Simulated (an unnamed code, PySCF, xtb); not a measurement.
Bonds broken one at a time in the series acetyl-X. Gas-phase values, no solvent. One relaxed conformer stands for each flexible species; it need not be the lowest. Strings in code marks are SMILES.

Quantity: homolytic bond dissociation enthalpy at 298 K (no spin–orbit term), in kcal/mol. The restricted reference of `CC(=O)C=O` is unstable towards unrestricted orbitals. Enthalpy corrections at 298 K come from GFN2-xTB frequencies (xtb).

Level 1: frozen-core CCSD(T)/cc-pVTZ // PBE-D3(BJ)/def2-TZVP (unnamed code)
Level 2: PBE-D3(BJ)/def2-TZVP (PySCF)
Level 3: frozen-core MP2/cc-pVTZ // PBE-D3(BJ)/def2-TZVP (unnamed code)
Level 4: HF/cc-pVTZ // PBE-D3(BJ)/def2-TZVP (unnamed code)

| species | level 1 | level 2 | level 3 | level 4 |
|---|---|---|---|---|
| C–C bond of `[C-]#[N+]C(C)=O`, giving `[C-]#[N+][C]=O` and `[CH3]` | 92.0 | 89.8 | 98.7 | 68.3 |
| C–C bond of `CC(N)=O`, giving `N[C]=O` and `[CH3]` | 85.8 | 85.3 | 89.6 | 61.8 |
| C–C bond of `CC(=O)C=O` (O–C–C–O torsion 180°), giving `O=[C]C=O` and `[CH3]` | 84.4 | 76.2 | 94.2 | 60.3 |
| C–Ge bond of `C[C](=O)[GeH3]`, giving `C[C]=O` and `[GeH3]` | 61.5 | 60.3 | 63.7 | 38.2 |
| O–C bond of `COC(C)=O` (C–O–C–O torsion 1°), giving `C[C]=O` and `C[O]` | 98.6 | 96.0 | 107.9 | 66.5 |
| C–C bond of `CC(=O)S` (O–C–S–H torsion 0°), giving `O=[C]S` (O–C–S–H torsion 180°) and `[CH3]` | 80.6 | 81.5 | 85.2 | 56.7 |
| C–C bond of `CC(=O)[SeH]` (O–C–Se–H torsion 0°), giving `O=[C][SeH]` (O–C–Se–H torsion 180°) and `[CH3]` | 76.9 | 78.9 | 82.3 | 51.7 |
| C–S bond of `CC(=O)S` (O–C–S–H torsion 0°), giving `C[C]=O` and `[SH]` | 71.3 | 78.0 | 76.5 | 43.8 |
